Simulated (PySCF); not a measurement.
Vertical excitations of a molecule C4H8Si from TDA-PBE/def2-SVPD run with PySCF, as energy in eV (oscillator strength): 5.35 (0.044), 5.40 (0.000), 5.97 (0.042), 6.12 (0.003), 6.49 (0.082), 6.54 (0.006), 6.74 (0.218), 6.92 (0.020), 6.99 (0.028), 7.07 (0.001). Lowest triplet (TDA): 4.25 eV. Geometry: ωB97X-D3(BJ)/def2-SVP. Other conformers were not sampled.

Problem. Identify the compound among the candidates.
(A) CC1=C[SiH2]C1
(B) C1=CC[SiH2]C1
(C) C=C[SiH2]C=C
(D) C=C/C=C/[SiH3]

Solution. C, C=C[SiH2]C=C
